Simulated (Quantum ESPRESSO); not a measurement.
Field gradients of CsRb₂ScF₆ from PBE PAW (JTH datasets; density from pw.x of a modified build of Quantum ESPRESSO, gradients reconstructed from it by a script). The input of pw.x:

```
&CONTROL
  calculation = 'scf'
  prefix = 'x'
  pseudo_dir = './pseudo'
  outdir = './out'
  tprnfor = .true.
/
&SYSTEM
  ibrav = 0
  nat = 10
  ntyp = 4
  ecutwfc = 45
  ecutrho = 180
  occupations = 'fixed'
  nbnd = 44
/
&ELECTRONS
  conv_thr = 1e-11
/
ATOMIC_SPECIES
Cs 132.905 Cs.GGA_PBE-JTH.UPF
Rb 85.468 Rb.GGA_PBE-JTH.UPF
Sc 44.956 Sc.GGA_PBE-JTH.UPF
F 18.998 F.GGA_PBE-JTH.UPF
CELL_PARAMETERS angstrom
    0.000000000000     4.842960000000     4.842960000000
    4.842960000000     0.000000000000     4.842960000000
    4.842960000000     4.842960000000     0.000000000000
ATOMIC_POSITIONS crystal
Cs     0.500000000000     0.500000000000     0.500000000000
Rb     0.750000000000     0.750000000000     0.750000000000
Rb     0.250000000000     0.250000000000     0.250000000000
Sc     0.000000000000     0.000000000000     0.000000000000
F      0.789700000000     0.210300000000     0.210300000000
F      0.210300000000     0.789700000000     0.789700000000
F      0.210300000000     0.789700000000     0.210300000000
F      0.789700000000     0.210300000000     0.789700000000
F      0.210300000000     0.210300000000     0.789700000000
F      0.789700000000     0.789700000000     0.210300000000
K_POINTS automatic
4 4 4 0 0 0
```
The cell comes from the Materials Project (a computed structure). It is CsRb2ScF6 in Fm-3m; whether this form has been observed was not checked. Stability against distortions was not tested. The run has no spin polarisation.

Vzz is the sum of three terms, each taken along its main axis: the smooth valence density, the ions (nucleus and frozen core) with the augmentation charges of all other spheres, and the all-electron minus smooth density in the atom's own sphere. The split hangs on the datasets.  Cores are frozen. Against all-electron runs on small test molecules, this scheme's |Vzz| missed by −6 to +4 % (−29 % in KF) on F.

| site | smooth valence density | ions and other spheres | own sphere | Vzz (a.u.) |
|---|---|---|---|---|
| F (atoms 5, 6, 7, 8, 9, 10) | -0.302 | 0.338 | ___ | ___ |

Q: What belongs in the gaps?

A: 
- F (atoms 5, 6, 7, 8, 9, 10), own sphere: 0.097
- F (atoms 5, 6, 7, 8, 9, 10), Vzz (a.u.): 0.133
